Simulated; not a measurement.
**PtSe2/PtSe2 (1T bilayer): converging the G0W0 gap**

How do accuracy and time trade against each other in G0W0 on PtSe2/PtSe2 (1T bilayer)?

Method: G0W0 on PBE, plane waves, PAW; PAW set soft_1.

## 1. The structure

The cell holds 6 atoms: 2 Pt and 4 Se. Its edges and angles: a = 3.722 Å, b = 3.722 Å, c = 39.000 Å, α = 90.0°, β = 90.0°, γ = 120.0°. It derives from Pt1Se2. Regions: layer 1 (PtSe2), 3 atoms (1 Pt and 2 Se); layer 2 (PtSe2), 3 atoms (1 Pt and 2 Se). Vacuum lies along c.

The structure was relaxed with PBE-D3(BJ). The runs that relaxed it are not among those shown. Spin-orbit coupling is left out unless a step names it. The Coulomb interaction is cut off across the vacuum.

## 2. 310 empty bands, screening to 44 eV

G0W0 replaces the xc potential by the self-energy, built once from these orbitals. Only a window of levels is corrected, while the sums run over the empty bands that the input names. This step takes PAW set soft_1 files.

Contents of input.yaml:

```yaml
crystal:
  lattice:
    - [3.7216582853, 0.0, 0.0]
    - [-1.8608291427, 3.2230506193, 0.0]
    - [0.0, 0.0, 39.0]
  atoms:
    - { symbol: Pt, position: [0.0, 0.0, 0.4328692957] }
    - { symbol: Se, position: [0.3333333333, 0.6666666667, 0.4662805225] }
    - { symbol: Se, position: [0.6666666667, 0.3333333333, 0.3989890657] }
    - { symbol: Pt, position: [0.3333333333, 0.6666666667, 0.5671446757] }
    - { symbol: Se, position: [0.0, 0.0, 0.6010109343] }
    - { symbol: Se, position: [0.6666666667, 0.3333333333, 0.5335265406] }
  periodic: [true, true, false]
kpoints:
  mp_grid: { grid: [6, 6, 1] }
hamiltonian:
  xc: pbe
  pseudopotentials: { kind: paw, paw: { folder: soft_1 } }
scf:
  occupations: { method: fixed }
gw:
  n_empty_bands: 310
  ecut_chi: 44
  qp_bands: [v2, c2]
  qp_kpoints: band_edges
  screening: { model: contour_deformation }
```

Command:

```bash
$ dft run input.yaml --threads 3 --pin off --max-ram 92160MiB --backend cuda --events-out ev --progress --plain --runs-dir out --devices 1 --max-vram 13GiB
```

Numbers of over 12 decimals in the logs are rounded to 6 here.

Log:

```text
GPUs: using 1 of 1 available (devices: 1).
Engine: dft, x86_64-unknown-linux-gnu
Pseudopotentials: kind: paw
Pseudopotential: Pt, paw, valence charge 18, recommended cutoff 420 eV (normal), soft_1/Pt.paw
Pseudopotential: Se, paw, valence charge 16, recommended cutoff 420 eV (normal), soft_1/Se.paw
Functional definition: PBE
  parameter kappa = 0.804
  parameter beta = 0.066725
  exchange = pbe_x(kappa = kappa, mu = beta*pi^2/3)
  correlation = pbe_c(beta = beta)
device memory: the entry about to start is reckoned to put 4.7 GiB on a device that reports 43.2 GiB free (of which the cap on the GPU budget leaves the run 13.0 GiB)
GPU FFT provider: cuFFT
GPU libraries: cuBLAS 13.8.2, cuFFT 12.4.0, cuSOLVER 12.3.4
Crystal: 6 atoms, lattice volume = 467.809 Å³
Basis set: ecut = 420 eV, 9215 PW (Γ)
Bands: 60, of which v1, the nominal top of the filled ones, is band 50 counted from 1 (49 counted from 0)
Symmetry: 6 space group operations
Space group: P3m1 (ITA 156), of the structure as read, at distance tolerance 7.8e-5 Å
k-points: 7 of 36 (time reversal used)
Non-local potential: Pt, projectors of the file, l = 0: 3, l = 1: 2, l = 2: 2, l = 3: 1
Non-local potential: Se, projectors of the file, l = 0: 2, l = 1: 2, l = 2: 3, l = 3: 1
PAW form: soft (Blöchl's): semilocal exchange-correlation on the pseudo side does not see the compensation charge
PAW one-centre angular grid: Pt, 590 points (default); XC on 64 Gauss nodes
PAW one-centre angular grid: Se, 590 points (default); XC on 64 Gauss nodes
Initial density: superposition of atomic densities (neutral atoms: chi_scale 0, normalization atom)
Initial wavefunctions: pseudopotential atomic-orbital guess
GPU buffer pool allocated for 168750 grid points (all kernels)
GPU transforms: local potential and band sums: pruned to the plane-wave sphere, on 25×25×270
Functional: x = pbe(κ = 0.804, μ = 0.219515), c = pbe(β = 0.066725)
SCF iter   1: F=—  HF=-46929.621084 eV  |F-HF|=—  |Δ(HF+E_count)|=         —  Δρ=4.11e-2  dr2=8.69e0  ethr=3.10e-3  ⟨swp⟩=6.6  Hψ=1579  notcnv=0  defer=48
preconditioner: auto → Resta (q_TF=auto, 2.110 Å⁻¹)  ε∞=2.4  [insulator: Δε(μ)=1.244 eV  Ē_g=9.559 eV  n_scr=92 (ndim 8)  ℏωp=11.4 eV  f_vac=0.711  ε∞_Penn≈2.4  vacuum switching on, ρ_ref=6.6e-3 e/Å³]
SCF iter   2: F=—  HF=-46928.926761 eV  |F-HF|=—  |Δ(HF+E_count)|=   6.94e-1  Δρ=2.24e-2  dr2=4.74e0  ethr=3.10e-3  ⟨swp⟩=4.0  Hψ=1033  notcnv=0  defer=54
SCF iter   3: F=—  HF=-46928.111471 eV  |F-HF|=—  |Δ(HF+E_count)|=   8.15e-1  Δρ=9.62e-3  dr2=4.94e-1  ethr=3.10e-3  ⟨swp⟩=3.1  Hψ=780  notcnv=0  defer=49
SCF iter   4: F=—  HF=-46928.200308 eV  |F-HF|=—  |Δ(HF+E_count)|=   8.88e-2  Δρ=6.61e-3  dr2=2.73e0  ethr=4.94e-4  ⟨swp⟩=3.6  Hψ=687  notcnv=0  defer=56  recentre
SCF iter   5: F=—  HF=-46928.073273 eV  |F-HF|=—  |Δ(HF+E_count)|=   1.27e-1  Δρ=1.65e-3  dr2=1.04e-1  ethr=4.94e-4  ⟨swp⟩=3.7  Hψ=636  notcnv=0  defer=54
SCF iter   6: F=—  HF=-46928.063918 eV  |F-HF|=—  |Δ(HF+E_count)|=   9.35e-3  Δρ=6.92e-4  dr2=3.71e-3  ethr=1.04e-4  ⟨swp⟩=3.0  Hψ=641  notcnv=0  defer=56
SCF iter   7: F=—  HF=-46928.063925 eV  |F-HF|=—  |Δ(HF+E_count)|=   6.70e-6  Δρ=3.23e-4  dr2=6.89e-4  ethr=3.71e-6  ⟨swp⟩=4.3  Hψ=995  notcnv=0  defer=56
SCF iter   8: F=—  HF=-46928.064063 eV  |F-HF|=—  |Δ(HF+E_count)|=   1.38e-4  Δρ=1.53e-4  dr2=1.33e-4  ethr=6.89e-7  ⟨swp⟩=2.0  Hψ=534  notcnv=0  defer=56
SCF iter   9: F=—  HF=-46928.064134 eV  |F-HF|=—  |Δ(HF+E_count)|=   7.18e-5  Δρ=9.53e-5  dr2=8.75e-5  ethr=1.33e-7  ⟨swp⟩=3.0  Hψ=655  notcnv=0  defer=55
SCF iter  10: F=—  HF=-46928.064133 eV  |F-HF|=—  |Δ(HF+E_count)|=   1.74e-6  Δρ=2.34e-5  dr2=3.14e-6  ethr=8.75e-8  ⟨swp⟩=2.4  Hψ=568  notcnv=0  defer=54
SCF iter  11: F=—  HF=-46928.064134 eV  |F-HF|=—  |Δ(HF+E_count)|=   1.82e-6  Δρ=9.83e-6  dr2=2.93e-7  ethr=3.14e-9  ⟨swp⟩=3.0  Hψ=678  notcnv=0  defer=54
SCF iter  12: F=—  HF=-46928.064135 eV  |F-HF|=—  |Δ(HF+E_count)|=   9.14e-7  Δρ=6.03e-6  dr2=1.31e-6  ethr=1.00e-10  ⟨swp⟩=23.0  Hψ=2627  notcnv=0
SCF iter  13: F=—  HF=-46928.064135 eV  |F-HF|=—  |Δ(HF+E_count)|=   3.02e-8  Δρ=2.45e-6  dr2=3.73e-7  ethr=2.93e-10  ⟨swp⟩=2.0  Hψ=507  notcnv=0
SCF iter  14: F=-46928.064135 eV  HF=-46928.064135 eV  |F-HF|=3.24e-8  |Δ(HF+E_count)|=   7.93e-9  Δρ=9.58e-7  dr2=3.85e-8  ethr=1.00e-10  ⟨swp⟩=3.0  Hψ=1225  notcnv=0
SCF 1 converged in 14 iterations: F = -46928.064135 eV  dr2 = 3.85e-8
  greatest PAW one-centre occupation: 1.000 electrons in one spin orbital (limit 2), on the Pt atom at site 0 (counted from 0), in its partial waves of l = 0
device memory: the entry about to start is reckoned to put 5.7 GiB (of the 5.8 GiB reckoned in all, the device holds 0.1 GiB already) on a device that reports 53.3 GiB free (of which the cap on the GPU budget leaves the run 12.9 GiB)
NSCF: frozen V_eff on 7 k-points
the band table was solved once the SCF had ended and its energy, with any forces and stress, was formed, with the checks that follow a solve (2312 applications of the Hamiltonian). They found nothing against the state; the energy, forces and stress were not computed again (output.eigenvalues in the input reference)
device memory: the entry about to start is reckoned to put 6.7 GiB on a device that reports 52.2 GiB free (of which the cap on the GPU budget leaves the run 13.0 GiB)
NSCF: frozen V_eff on 7 k-points
G₀W₀ screening: q 1/7
[... further progress lines ...]
SCF converged after 14 iterations
Free energy (F): -46928.064135 eV
Harris-Foulkes:  -46928.064135 eV  (|F-HF|=3.24e-8)
Internal energy: -46928.064135 eV  (E = F + TS)
E sigma→0 (E₀):  -46928.064135 eV
Fermi energy:    -5.162025 eV
--- Per-component energies (eV) ---
  E_band       = -3699.976409
  E_kinetic    = 1633.910714
  E_local      = -501782.721713  (includes V_loc(G=0)·N_el)
  E_nonlocal   = -1008.708557
  E_hartree    = 249875.893589
  E_xc         = -804.893584
  E_vxc        = -904.087496  (∫ρ·V_xc dr)
  E_paw        = -27489.005612  (= ΣΔE_a)
  E_vpaw       = -1390.155900  (= ΣTr[D̂ρ^β])
  E_aug_tail   = 0.000796  (compensation charges beyond the density's cutoff)
  E_ewald      = 232647.460231
  E_smearing   = -0.000000  (= −TS)
  E_closure    = -0.000000  (closes the sum)
  Σ components = -46928.064135   (vs F -46928.064135, Δ=0.00e0)
--- Band table (eV; the first three rows and the last of 7) ---
  k-point 0: bands = [... 46 lower, -5.8949, -5.6516, -5.6516, -5.2796, -2.9348, -2.9348, -2.6361, -2.6361, ... 6 higher]
  k-point 1: bands = [... 46 lower, -5.9734, -5.8550, -5.6985, -5.1620, -4.0504, -3.7269, -3.2915, -2.8989, ... 6 higher]
  k-point 2: bands = [... 46 lower, -6.7249, -6.4755, -6.4535, -6.0530, -4.1712, -3.4054, -3.3976, -2.8893, ... 6 higher]
  k-point 6: bands = [... 46 lower, -6.9147, -6.7126, -6.5366, -6.5257, -4.3035, -3.9984, -3.8889, -3.3531, ... 6 higher]
  ° read free of the cell's end (the report's vacuum.weakly_bound_levels)
  °? not known for the slab's own: over its row's bound_up_to_ev there, or no deeper under its free states than its continued_xc_part_ev in size
--- G₀W₀: contour deformation, 7 samples at zero and on the imaginary axis and 1 off it, 36 q-points, 310 empty bands' worth ---
  eigenvalues of the whole cell's RPA ε∞ on this k-mesh (on a slab, of 1 + 4πα/V) = 1.2483, 6.4614, 6.4614; static W/v taken at q = 0 is 0.330247
  gw.qp_kpoints: band_edges: 6 of 7 stored k-points solved, in 1 pass; an edge of the gap read off the rows below is read off those points alone
    valence top: of the k-points left out ik 3 came nearest to being solved in a further pass, in band 50 (counted from 1, as in the quasiparticle table): it holds the edge there only if its correction is more favourable than any solved in that band by at least 1.750 eV; those differ by 0.130 eV
    conduction bottom: of the k-points left out ik 3 came nearest to being solved in a further pass, in band 51 (counted from 1, as in the quasiparticle table): it holds the edge there only if its correction is more favourable than any solved in that band by at least 0.826 eV; those differ by 0.095 eV
    ik  band        ε_KS         Σx   Σc(E_QP)       V_xc       Z   E_QP_lin       E_QP  E_QP is
     0    49     -5.6516   -17.6889     1.6097   -16.1426  0.7213    -5.5884    -5.5882  root
     0    50     -5.2796   -16.5277     1.1039   -15.4914  0.7248    -5.2122    -5.2120  root
     0    51     -2.9348   -17.0765    -2.6006   -20.3571  0.6973    -2.2312    -2.2548  root
     0    52     -2.9348   -17.0765    -2.6006   -20.3571  0.6973    -2.2312    -2.2548  root
     1    49     -5.6985   -19.4420     1.9929   -17.5061  0.7208    -5.6416    -5.6414  root
     1    50     -5.1620   -19.0857     1.4595   -17.7564  0.7253    -5.0324    -5.0319  root
     1    51     -4.0504   -16.4863    -2.2126   -19.2837  0.7272    -3.4504    -3.4655  root
     1    52     -3.7269   -16.0614    -2.4152   -19.0815  0.7217    -3.1038    -3.1221  root
     2    49     -6.4535   -21.1914     2.6626   -18.5374  0.7057    -6.4450    -6.4450  root
     2    50     -6.0530   -20.5226     2.3973   -18.1406  0.7082    -6.0378    -6.0378  root
     2    51     -4.1712   -17.0262    -2.3222   -19.9742  0.7236    -3.5275    -3.5455  root
     2    52     -3.4054   -16.1169    -2.7998   -19.5544  0.6991    -2.7509    -2.7678  root
     4    49     -5.8692   -19.2232     2.1030   -17.1191  0.7129    -5.8703    -5.8703  root
     4    50     -5.6027   -20.3889     2.0760   -18.3842  0.7191    -5.5316    -5.5314  root
     4    51     -4.1951   -15.9402    -2.4253   -18.9598  0.7251    -3.5850    -3.6008  root
     4    52     -4.0281   -16.3686    -2.4750   -19.4719  0.7229    -3.3800    -3.3998  root
     5    49     -6.4071   -22.2994     2.9282   -19.3590  0.7022    -6.4192    -6.4192  root
     5    50     -6.2532   -22.5106     2.8844   -19.6386  0.7054    -6.2407    -6.2407  root
     5    51     -4.1655   -16.2894    -2.4688   -19.3574  0.7227    -3.5497    -3.5664  root
     5    52     -3.8492   -16.1970    -2.6571   -19.4800  0.7157    -3.2017    -3.2233  root
     6    49     -6.5366   -24.5284     3.4569   -21.0776  0.7002    -6.5305    -6.5305  root
     6    50     -6.5257   -24.5993     3.5064   -21.0932  0.6955    -6.5253    -6.5253  root
     6    51     -4.3035   -16.6275    -2.5251   -19.7800  0.7228    -3.6582    -3.6762  root
     6    52     -3.9984   -15.9040    -2.7634   -19.2805  0.7167    -3.3642    -3.3852  root
```

Elapsed: 55 s, on 1 × NVIDIA H100 80GB HBM3 (shared by 6 runs) with 3 threads of AMD EPYC 7R13 (Zen 3), shared host; peak memory 1.7 GiB.

The column dr2 measures how far the density is from self-consistency, as an energy; F and HF (Harris–Foulkes) agree once it is small.

Numbers from this step:

```
bands summed                                 : 360
plane waves in the screening matrix          : 283
q-points in the mesh                         : 36
G0W0 gap on the mesh                         : 1.356 eV
k of the valence top                         : 0, 0.1667, 0
k of the conduction bottom                   : 0.3333, 0.3333, 0
starting gap on the mesh                     : 0.8585 eV
Z at the valence top                         : 0.7253
Z at the conduction bottom                   : 0.7228
least direct G0W0 gap on the computed points : 1.566 eV
```

The gap on the mesh goes from 0.86 eV to 1.36 eV, a correction of +0.50 eV. Between the two edge states, bare exchange in place of the xc potential would open the gap by 4.48 eV, and correlation takes back 3.98 eV.

## 3. 760 empty bands, screening to 80 eV

Bands and screening cutoff are moved together, since each hides the error of the other.

Edit input.yaml of step 2 so:

```diff
@@ -20,5 +20,6 @@
   occupations: { method: fixed }
+  convergence: { dr2_threshold: 1.0e-10 }
 gw:
-  n_empty_bands: 310
-  ecut_chi: 44
+  n_empty_bands: 760
+  ecut_chi: 80.0
   qp_bands: [v2, c2]
```

Log:

```text
GPUs: using 1 of 1 available (devices: 1).
[...]
GPU FFT provider: cuFFT
GPU libraries: cuBLAS 13.8.2, cuFFT 12.4.0, cuSOLVER 12.3.4
Crystal: 6 atoms, lattice volume = 467.809 Å³
Basis set: ecut = 420 eV, 9215 PW (Γ)
Bands: 60, of which v1, the nominal top of the filled ones, is band 50 counted from 1 (49 counted from 0)
[... 1 set-up line left out ...]
[...]
k-points: 7 of 36 (time reversal used)
[...]
GPU buffer pool allocated for 168750 grid points (all kernels)
[...]
SCF iter   1: F=—  HF=-46929.621084 eV  |F-HF|=—  |Δ(HF+E_count)|=         —  Δρ=4.11e-2  dr2=8.69e0  ethr=3.10e-3  ⟨swp⟩=6.6  Hψ=1579  notcnv=0  defer=48
[...]
SCF iter  17: F=-46928.064135 eV  HF=-46928.064135 eV  |F-HF|=2.91e-10  |Δ(HF+E_count)|=  9.46e-11  Δρ=1.01e-7  dr2=5.73e-11  ethr=1.00e-12  ⟨swp⟩=22.3  Hψ=2593  notcnv=0
SCF 1 converged in 17 iterations: F = -46928.064135 eV  dr2 = 5.73e-11
[...]
NSCF: frozen V_eff on 7 k-points
[...]
G₀W₀ screening: q 1/7
[... further progress lines ...]
SCF converged after 17 iterations
Free energy (F): -46928.064135 eV
[...]
Internal energy: -46928.064135 eV  (E = F + TS)
E sigma→0 (E₀):  -46928.064135 eV
Fermi energy:    -5.162022 eV
[...]
--- Band table (eV; the first three rows and the last of 7) ---
  k-point 0: bands = [... 46 lower, -5.8949, -5.6516, -5.6516, -5.2796, -2.9348, -2.9348, -2.6361, -2.6361, ... 6 higher]
  k-point 1: bands = [... 46 lower, -5.9734, -5.8551, -5.6985, -5.1620, -4.0504, -3.7269, -3.2915, -2.8989, ... 6 higher]
  k-point 2: bands = [... 46 lower, -6.7249, -6.4755, -6.4535, -6.0530, -4.1711, -3.4054, -3.3976, -2.8893, ... 6 higher]
  k-point 6: bands = [... 46 lower, -6.9146, -6.7126, -6.5366, -6.5257, -4.3035, -3.9983, -3.8889, -3.3531, ... 6 higher]
  ° read free of the cell's end (the report's vacuum.weakly_bound_levels)
[...]
bands read: the sum over 810 bands ends inside a degenerate multiplet in 1 slot, whose members it reads at an even weight; the widest, k=0: bands 810 to 811 (counted from 1) at 1/2 each
[...]
0    49     -5.6516   -17.6889     1.2831   -16.1426  0.7162    -5.9175    -5.9148  root
     0    50     -5.2796   -16.5277     0.8070   -15.4914  0.7188    -5.5107    -5.5090  root
     0    51     -2.9348   -17.0765    -2.8835   -20.3571  0.6914    -2.5280    -2.5377  root
     0    52     -2.9348   -17.0765    -2.8835   -20.3571  0.6914    -2.5280    -2.5377  root
     1    49     -5.6985   -19.4420     1.6764   -17.5061  0.7158    -5.9607    -5.9580  root
     1    50     -5.1620   -19.0858     1.1516   -17.7564  0.7197    -5.3407    -5.3398  root
     1    51     -4.0504   -16.4863    -2.4687   -19.2837  0.7224    -3.7177    -3.7217  root
     1    52     -3.7269   -16.0614    -2.6794   -19.0815  0.7166    -3.3804    -3.3863  root
[...]
6    49     -6.5366   -24.5284     3.2009   -21.0776  0.6948    -6.7898    -6.7866  root
     6    50     -6.5257   -24.5993     3.2518   -21.0932  0.6905    -6.7830    -6.7799  root
     6    51     -4.3035   -16.6276    -2.7703   -19.7800  0.7182    -3.9158    -3.9214  root
     6    52     -3.9983   -15.9040    -3.0133   -19.2805  0.7118    -3.6292    -3.6352  root
```

Wall time 65 s (1 × NVIDIA H100 80GB HBM3 (shared by 6 runs) with 3 threads); peak memory 2.8 GiB; 93 s of CPU time.

Numbers from this step:

```yaml
bands_summed: 810
plane_waves_in_the_screening_matrix: 771
q_points_in_the_mesh: 36
g0w0_gap_on_the_mesh: 1.418 eV
k_of_the_valence_top: 0, 0.1667, 0
k_of_the_conduction_bottom: 0.3333, 0.3333, 0
starting_gap_on_the_mesh: 0.8585 eV
z_at_the_valence_top: 0.7197
z_at_the_conduction_bottom: 0.7182
least_direct_g0w0_gap_on_the_computed_points: 1.618 eV
```

Against the run with 6×6×1 mesh, 310 empty bands, screening to 44 eV, PAW set soft_1 files, the gap moves by +0.06 eV.

## 4. Convergence and cost

Times are wall times on 1 × NVIDIA H100 80GB HBM3 (shared by 6 runs) with 3 threads of AMD EPYC 7R13 (Zen 3), shared host, good to a factor of about two.

| mesh | files | frequency | bands summed | cutoff (eV) | start (eV) | G0W0 (eV) | time | host memory (GiB) |
| --- | --- | --- | --- | --- | --- | --- | --- | --- |
| 6×6×1 | PAW set soft_1 | contour deformation | 360 | 44 | 0.859 | 1.356 | 55 s | 1.7 |
| 6×6×1 | PAW set soft_1 | contour deformation | 810 | 80 | 0.859 | 1.418 | 65 s | 2.8 |

How the two edges are built up, in eV (the quasiparticle level is the starting level plus Σx plus Σc less Vxc):

| run | edge | start | Σx | Σc | Vxc | Z | QP |
| --- | --- | --- | --- | --- | --- | --- | --- |
| 360 bands | valence top | -5.16 | -19.09 | 1.46 | -17.76 | 0.73 | -5.03 |
| 360 bands | conduction bottom | -4.30 | -16.63 | -2.53 | -19.78 | 0.72 | -3.68 |
| 810 bands | valence top | -5.16 | -19.09 | 1.15 | -17.76 | 0.72 | -5.34 |
| 810 bands | conduction bottom | -4.30 | -16.63 | -2.77 | -19.78 | 0.72 | -3.92 |

## 5. Results

```yaml
360_bands_44_ev: 1.356 eV
810_bands_80_ev: 1.418 eV
estimated_limit_in_bands_and_cutoff: 1.47 eV
mesh_and_start: 6×6×1, PBE
```

**Reading.** A line in one over the bands through the two rungs gives 1.47 eV, +0.05 eV from the top rung; with two points alone it is an unchecked estimate. The rungs stand 0.11 eV (360 bands) and 0.05 eV (810 bands) from it. From 360 to 810 bands the gap moves by +0.06 eV. Σc changes by −0.31 eV at the valence top and −0.25 eV at the conduction bottom, so the levels themselves move more than the gap between them. The 6×6×1 mesh misses a band edge: over a band path and the mesh of a run apart the PBE gap is 0.44 eV, so the G0W0 gap over the zone may lie about 0.42 eV below its value on the mesh. The mesh in the plane is coarse for a sheet; gap and any exciton binding can still move on denser ones. The runs have no spin polarisation. For a closed low-spin shell that is the natural state; where a d or f shell is open it is a constraint, and the gap is then not the crystal's own. With d states at the gap, one-shot GW leans hard on its start. The many-body steps are scalar-relativistic: spin-orbit coupling is not in them.

[Paths, hosts, dates, memory and timing lines, banners, echoed tables and standing remarks are left out of the program output.]

[Logs are printed without paths, hosts, clocks, repeated set-up lines and the standing remarks that a program may print on its own settings, such as how far it seeks lower states.]

[Runs of the session that timed out or met a known fault of the program may be left out.]

[Cells called generated may have been cut or substituted from an entry of the Crystallography Open Database or the Materials Project.]

[Hosts, paths, dates, database ids (printed as entryN), source tags and the programs' standing remarks are cut or masked in the printed files.]
